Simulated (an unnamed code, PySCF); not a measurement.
The pair A = PH3 (SMILES P) (first 4 atoms), B = CH5N (SMILES CN); geometry from B3LYP-D3(BJ)/def2-TZVP.
(charge 0, multiplicity 1):
```xyz
11

P      0.46595     0.04366     0.27278
H     -0.91300    -0.17786     0.04704
H      0.27892     1.35650     0.76594
H      0.70850     0.48007    -1.06108
C      0.38030     0.47070     3.93156
N     -0.66273    -0.23955     3.19297
H      0.17646     1.54216     3.89872
H      1.33932     0.30693     3.43801
H      0.48395     0.17718     4.98422
H     -1.57237    -0.08860     3.61183
H     -0.49153    -1.23763     3.19758
```

Cores are frozen in the correlated methods. CBS: X⁻³ extrapolation of the correlation energy, Hartree–Fock from the larger set. MP2 and its Hartree–Fock in aug-cc-pV(T+d)Z are density fitted.

Run with the unnamed code with Gaussian orbitals; PySCF for the dispersion terms. Values without a source in brackets are computed.

The monomers are drawn apart, rigid, along the line of their centres of mass. Counterpoise-corrected interaction energies (kcal/mol):

```
level                                                                 R = 4.648 Å  R = 5.905 Å
--------------------------------------------------------------------  -----------  -----------
PBE/def2-TZVPPD                                                           -0.5946      -0.1399
PBE-D3(BJ)/def2-TZVPPD                                                    -0.9667      -0.2358
wB97M-V/def2-TZVPPD                                                       -0.8183      -0.2157
MP2/CBS(aug-cc-pV(D+d)Z, aug-cc-pV(T+d)Z) + ΔCCSD(T)/aug-cc-pV(D+d)Z      -0.8277      -0.2128
```

Question: R is the distance of the centres of mass. Find the local exponent m of E ∝ R⁻ᵐ between the two points.

Answer: 
m = ln(E₁/E₂)/ln(R₂/R₁): PBE/def2-TZVPPD 6.0; PBE-D3(BJ)/def2-TZVPPD 5.9; wB97M-V/def2-TZVPPD 5.6; MP2/CBS(aug-cc-pV(D+d)Z, aug-cc-pV(T+d)Z) + ΔCCSD(T)/aug-cc-pV(D+d)Z 5.7. For scale, two fixed dipoles give m = 3, dipole and quadrupole 4, quadrupoles 5, and dispersion or dipole-induced dipole 6 at long range; at these distances several terms mix, and what is left of overlap and damping shifts m, so it need not match one of them.
